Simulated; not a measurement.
H3AlFSi, SMILES `[F][Al-][SiH3]` (excited triplet) (charge -1, multiplicity 3). This triplet is an excited state, 1.05 eV above the relaxed singlet at the level frozen-core CCSD(T)/aug-cc-pVTZ // PBE0-D3(BJ)/def2-TZVPD.

Calculation: frozen-core CCSD(T)/aug-cc-pVDZ // PBE0-D3(BJ)/def2-TZVPD.

Input for the program:
```yaml
crystal:
  periodic: [false, false, false]
  atoms:
    - { symbol: F, position_ang: [2.907367, -0.411487, 0.235984] }
    - { symbol: Al, position_ang: [1.679994, 0.642967, -0.324665] }
    - { symbol: Si, position_ang: [-0.660931, 0.021818, -0.016261] }
    - { symbol: H, position_ang: [-1.216934, -0.149335, 1.383653] }
    - { symbol: H, position_ang: [-1.50561, 1.123452, -0.596955] }
    - { symbol: H, position_ang: [-1.203885, -1.227416, -0.681756] }
basis:
  gaussian: { orbitals: aug-cc-pVDZ }
correlation:
  method: ccsd_t
total_charge: -1
magnetization:
  spin_polarized: true
  initial_magnetization: 2
```

Output:

```
Functional definition: HF
1011 factors; integrals over basis functions are off by at most 7.1e-4 eV
mean field evaluation 1: about -17197.9071 eV, gradient 1.1e1 eV
mean field evaluation 2: about -17197.9342 eV, gradient 1.1e1 eV
mean field evaluation 4: about -17200.0426 eV, gradient 2.4e0 eV
mean field evaluation 8: about -17200.2717 eV, gradient 3.2e-1 eV
mean field evaluation 16: about -17199.6541 eV, gradient 4.9e0 eV
mean field evaluation 32: about -17200.2765 eV, gradient 3.2e-1 eV
mean field evaluation 64: about -17199.0417 eV, gradient 3.5e-2 eV
mean field evaluation 96: about -17198.9294 eV, gradient 1.0e-1 eV
mean field -17200.27776626 eV, -632.0985491431 hartree, gradient 5.2e-6 eV, S^2 2.005891; 3 other end points of the search recorded, 0 dependent functions left out
determinant -17200.27776626 eV, -632.0985491431 hartree, with singles and doubles -17211.37269341 eV, -632.5062801953 hartree
determinant -17199.04321341 eV, -632.0531801626 hartree, with singles and doubles -17209.95970404 eV, -632.4543537939 hartree
11 core orbitals not correlated
reference -17200.27776626 eV, -632.0985491431 hartree; 10, 8 occupied and 83, 85 virtual orbitals, 1011 factors
second order -10.13235404 eV of doubles, -0.00000000 eV of singles
cycle   1  -11.06812925 eV  change   -2.8e-1 eV  update   3.4e-2
cycle   2  -11.09648147 eV  change   -2.8e-2 eV  update   1.1e-2
cycle   3  -11.09994140 eV  change   -3.5e-3 eV  update   6.6e-3
cycle   4  -11.10395711 eV  change   -4.0e-3 eV  update   2.7e-3
cycle   5  -11.10468622 eV  change   -7.3e-4 eV  update   1.3e-3
cycle   6  -11.10477854 eV  change   -9.2e-5 eV  update   6.3e-4
cycle   7  -11.10501327 eV  change   -2.3e-4 eV  update   2.7e-4
cycle   8  -11.10506940 eV  change   -5.6e-5 eV  update   1.1e-4
cycle   9  -11.10508264 eV  change   -1.3e-5 eV  update   4.8e-5
cycle  10  -11.10508581 eV  change   -3.2e-6 eV  update   2.3e-5
cycle  11  -11.10508644 eV  change   -6.4e-7 eV  update   1.2e-5
perturbative correction -0.30747302 eV, -0.0112994250 hartree
Total energy: -17211.69032572 eV, -632.5179529676 hartree
```
